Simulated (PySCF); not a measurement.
Computed shifts of a molecule C2H5NO2Si, PBE/pcSseg-1 (PySCF), GIAO, gas phase, atoms alike by connectivity averaged where their shifts nearly agree, in ppm (number of nuclei): ²⁹Si: -17.3 (1). ¹³C: 174.2 (1), 103.2 (1). ¹⁵N: 464.2 (1). ¹H: 8.65 (1), 6.32 (1), 6.24 (1), 5.41 (1), 1.95 (1). References: ¹⁷O against H2O (σ = 334.3 ppm); ²⁹Si against TMS (σ = 335.4 ppm); ¹³C against TMS (σ = 182.0 ppm); ¹⁵N against NH3 (σ = 267.0 ppm); ¹H against TMS (σ = 31.49 ppm), references at their B3LYP-D3(BJ)/def2-TZVP geometries, non-relativistic. The structure is a stationary point at ωB97X-D3(BJ)/def2-SVP. The values are those of a single conformer.

### Question
Pick the molecule that these values belong to.
(A) [SiH3]O[C@@H]1N=CO1
(B) [SiH3]OC1=NCO1
(C) O[Si@@H]1C=NCO1
(D) O[Si@@H]1COC=N1

### Answer
C, O[Si@@H]1C=NCO1
